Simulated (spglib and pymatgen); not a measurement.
Tm(AlCu)6 in Immm

Space group Immm (No. 71); a = 4.977 Å, b = 8.506 Å, c = 8.649 Å, α = β = γ = 90.00°

| atom | site | symmetry | x | y | z |
|---|---|---|---|---|---|
| Tm | 2a | mmm | 0.0000 | 0.0000 | 0.0000 |
| Al | 4i | mm2 | 0.0000 | 0.0000 | 0.3484 |
| Al | 4g | m2m | 0.0000 | 0.3461 | 0.0000 |
| Al | 4j | mm2 | 0.5000 | 0.0000 | 0.2004 |
| Cu | 8k | -1 | 0.2500 | 0.2500 | 0.2500 |
| Cu | 4h | m2m | 0.5000 | 0.2293 | 0.0000 |

Generate every atomic position in the conventional cell.

26 atoms, in fractional coordinates:

```
atom       x       y       z
----  ------  ------  ------
Tm    0.0000  0.0000  0.0000
Tm    0.5000  0.5000  0.5000
Al    0.0000  0.0000  0.3484
Al    0.0000  0.0000  0.6516
Al    0.5000  0.5000  0.1516
Al    0.5000  0.5000  0.8484
Al    0.0000  0.3461  0.0000
Al    0.0000  0.6539  0.0000
Al    0.5000  0.1539  0.5000
Al    0.5000  0.8461  0.5000
Al    0.0000  0.5000  0.2996
Al    0.0000  0.5000  0.7004
Al    0.5000  0.0000  0.2004
Al    0.5000  0.0000  0.7996
Cu    0.2500  0.2500  0.2500
Cu    0.2500  0.2500  0.7500
Cu    0.2500  0.7500  0.2500
Cu    0.2500  0.7500  0.7500
Cu    0.7500  0.2500  0.2500
Cu    0.7500  0.2500  0.7500
Cu    0.7500  0.7500  0.2500
Cu    0.7500  0.7500  0.7500
Cu    0.0000  0.2707  0.5000
Cu    0.0000  0.7293  0.5000
Cu    0.5000  0.2293  0.0000
Cu    0.5000  0.7707  0.0000
```

Structure: Materials Project mp-1216745, relaxed with DFT. Analysis: spglib and pymatgen, 0.01 Å.
